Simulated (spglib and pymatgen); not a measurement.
# K$_{3}$NbS$_{4}$ in Pnma

Space group Pnma (No. 62); a = 9.3135 Å, b = 10.7553 Å, c = 9.5090 Å, α = β = γ = 90.00°

| atom | site | symmetry | x | y | z |
|---|---|---|---|---|---|
| K | 8d | 1 | 0.0598 | 0.0450 | 0.2878 |
| K | 4c | .m. | 0.1333 | 0.7500 | 0.0768 |
| Nb | 4c | .m. | 0.2864 | 0.2500 | 0.0122 |
| S | 8d | 1 | 0.1656 | 0.0743 | 0.9480 |
| S | 4c | .m. | 0.3115 | 0.2500 | 0.2516 |
| S | 4c | .m. | 0.0098 | 0.2500 | 0.5888 |

Q: How many optical modes are there at Γ, of which symmetry, and which show in IR and Raman spectra?

A: Point group mmm, 32 atoms in the primitive cell, 96 modes. Γ = 14Ag + 10B1g + 14B2g + 10B3g + 10Au + 14B1u + 10B2u + 14B3u. Acoustic: B1u + B2u + B3u. IR active: 13B1u + 9B2u + 13B3u. Raman active: 14Ag + 10B1g + 14B2g + 10B3g. Silent: 10Au. (Labels as in phonopy's character tables, standard setting.)

Structure: Materials Project mp-18383, relaxed with DFT. Worked out with spglib and pymatgen to 0.01 Å.
